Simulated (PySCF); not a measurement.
Gas-phase reaction: 2 GeF3 + 3 CF4 + 3 CCl2 → 2 GeCl3 + 3 C2F6

Method: PySCF energies plus ideal-gas RRHO corrections (1 bar). † marks an energy on the PBE0/def2-TZVP geometry and frequencies. Open shells (unrestricted): GeF3 (multiplicity 2), GeCl3 (multiplicity 2); the rest are closed-shell singlets. Ge: all electrons, no relativistic terms. GeF3, GeCl3: computed as isolated molecules; such fragments, hydroxides, amides, oligomers or adducts are transient or little studied in the gas.

PBE/def2-TZVP† gives ΔH°(298 K) = -898 kJ.

**Question.** What do BLYP/def2-TZVP†, HF/def2-TZVP†, ωB97X-V/def2-TZVP† give?

**Answer.** BLYP/def2-TZVP†: -788 kJ; HF/def2-TZVP†: -917 kJ; ωB97X-V/def2-TZVP†: -982 kJ. For scale, ΔH°(298 K) is -898 kJ at this level, -956 kJ at ωB97M-V/def2-TZVP†, and runs from -1150 to -784 kJ over the 19 levels computed.
